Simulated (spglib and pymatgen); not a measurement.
GaAg₂ structure problem

Here is the system:

```
GaAg2
1.0
    7.73315     0.00000     0.00000
   -3.86657     6.69710     0.00000
    0.00000     0.00000     2.91210
Ga Ag
3 6
Direct
  0.66667   0.33333   0.00000
  0.33333   0.66667   0.00000
  0.00000   0.00000   0.50000
  0.30495   0.00000   0.00000
  0.69505   0.69505   0.00000
  0.00000   0.30495   0.00000
  0.00000   0.63813   0.50000
  0.63813   0.00000   0.50000
  0.36187   0.36187   0.50000
```

Question: What is the symmetry of this crystal? Give space group, standard cell and sites.

Answer: Hexagonal, point group -6m2, Pearson symbol hP9; the primitive cell holds 9 atoms. Sites, in one of the equivalent choices of origin:

Space group P-62m (No. 189); a = b = 7.733 Å, c = 2.912 Å, α = β = 90.00°, γ = 120.00°

```tsv
atom	site	symmetry	x	y	z
Ga	2c	-6..	0.3333	0.6667	0.0000
Ga	1b	-62m	0.0000	0.0000	0.5000
Ag	3f	m2m	0.0000	0.3050	0.0000
Ag	3g	m2m	0.3619	0.3619	0.5000
```

Coordinates from mp-578 of the Materials Project (computed, not measured). (spglib and pymatgen; tolerance 0.01 Å.)
